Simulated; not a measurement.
A set of related cells and their density of states at the Fermi level.

Cell A: a slab of Ga (Cmce) cut along (010), 24 atoms, square cell of 4.58 Å (21.0 Å²), symmetry Pmna within 0.02 Å, 21.4 Å thick under 16 Å of vacuum, in-plane vectors held at the crystal's; planes from bottom to top: Ga2 × 12; all atoms within 0.5 Å of the crystal's sites, in a cell too small to show a reconstruction; spin state with PBE: run without spin, k-point mesh 10×10×1.
```yaml
crystal:
  lattice:
    - [4.58221, 0.00000, 0.00000]
    - [0.00000, 4.58244, 0.00000]
    - [0.00000, 0.00000, 36.89682]
  atoms:
    - { symbol: Ga, position: [0.50000, 0.08737, 0.25424] }
    - { symbol: Ga, position: [0.50000, 0.41665, 0.36126] }
    - { symbol: Ga, position: [0.50000, 0.91795, 0.32113] }
    - { symbol: Ga, position: [0.50000, 0.58653, 0.21031] }
    - { symbol: Ga, position: [0.00000, 0.08335, 0.36126] }
    - { symbol: Ga, position: [0.00000, 0.41263, 0.25424] }
    - { symbol: Ga, position: [0.00000, 0.91347, 0.21031] }
    - { symbol: Ga, position: [0.00000, 0.58205, 0.32113] }
    - { symbol: Ga, position: [0.50000, 0.08273, 0.46699] }
    - { symbol: Ga, position: [0.50000, 0.41780, 0.57258] }
    - { symbol: Ga, position: [0.50000, 0.91727, 0.53301] }
    - { symbol: Ga, position: [0.50000, 0.58220, 0.42742] }
    - { symbol: Ga, position: [0.00000, 0.08220, 0.57258] }
    - { symbol: Ga, position: [0.00000, 0.41727, 0.46699] }
    - { symbol: Ga, position: [0.00000, 0.91780, 0.42742] }
    - { symbol: Ga, position: [0.00000, 0.58273, 0.53301] }
    - { symbol: Ga, position: [0.50000, 0.08205, 0.67887] }
    - { symbol: Ga, position: [0.50000, 0.41347, 0.78969] }
    - { symbol: Ga, position: [0.50000, 0.91263, 0.74576] }
    - { symbol: Ga, position: [0.50000, 0.58335, 0.63874] }
    - { symbol: Ga, position: [0.00000, 0.08653, 0.78969] }
    - { symbol: Ga, position: [0.00000, 0.41795, 0.67887] }
    - { symbol: Ga, position: [0.00000, 0.91665, 0.63874] }
    - { symbol: Ga, position: [0.00000, 0.58737, 0.74576] }
```

Cell B: a slab of Ga (Cmce) cut along (010), 24 atoms, square cell of 4.58 Å (21.0 Å²), symmetry Pbcm within 0.02 Å, 21.6 Å thick under 16 Å of vacuum, in-plane vectors held at the crystal's; planes from bottom to top: Ga2 × 12; all atoms within 0.5 Å of the crystal's sites, in a cell too small to show a reconstruction; spin state with PBE: run without spin, k-point mesh 10×10×1.
```xyz
24
Lattice="4.5822 0.0000 0.0000 0.0000 4.5824 0.0000 0.0000 0.0000 37.7497" Properties=species:S:1:pos:R:3 pbc="T T T"
Ga     2.2911     0.7743     8.0590
Ga     2.2911     1.8885    11.8228
Ga     2.2911     4.1691    10.3311
Ga     2.2911     2.6736    14.2453
Ga     0.0000     0.4027    11.8228
Ga     0.0000     1.5169     8.0590
Ga     0.0000     4.2001    14.2453
Ga     0.0000     2.7045    10.3311
Ga     2.2911     0.3754    15.7135
Ga     2.2911     1.9197    19.6045
Ga     2.2911     4.2109    18.1453
Ga     2.2911     2.6666    22.0362
Ga     0.0000     0.3715    19.6045
Ga     0.0000     1.9158    15.7135
Ga     0.0000     4.2070    22.0362
Ga     0.0000     2.6628    18.1453
Ga     2.2911     0.3823    23.5045
Ga     2.2911     1.8779    27.4187
Ga     2.2911     4.1797    25.9270
Ga     2.2911     3.0655    29.6908
Ga     0.0000     0.4133    27.4187
Ga     0.0000     1.9089    23.5045
Ga     0.0000     3.8082    29.6908
Ga     0.0000     2.6939    25.9270
```

Computed with an electronic-structure code (plane waves, PAW), the program's default PAW set, cutoff 420 eV, 500 eV for r2SCAN. The structures are at rest with PBE, within the held lattices; other levels are single points on them. Neutral cells; Fermi-Dirac smearing of at most 0.10 eV in the solids, energies taken to zero width. The lattices are those relaxed with PBE, so at other levels the solids can be strained, which adds to the spread. Larger cells are relaxed from a start prepared with the learned potential CHGNet till forces fall under 0.03 eV/Å, which some starts already meet. Cells are local rest points, mostly with their start's symmetry. Values are for these cell sizes. Spin-orbit coupling is left out. A dispersion term ran beside these levels; it doesn't touch the electrons. Both spins, broadened by a Gaussian of 0.2 eV on the run's mesh.

Task: What does r2SCAN give for the density of states at the Fermi level of each cell (states/eV per atom)?

Result: 
```tsv
cell	r2SCAN
A	0.44
B	0.22
```

With r2SCAN the value of A exceeds that of B by 0.22 states/eV per atom.

Task: Does the picture change with the functional?

Result: 
```csv
cell,PBE
A,0.46
B,0.27
```

With PBE the value of A exceeds that of B by 0.19 states/eV per atom.

The program is a quantum-chemistry and plane-wave code.
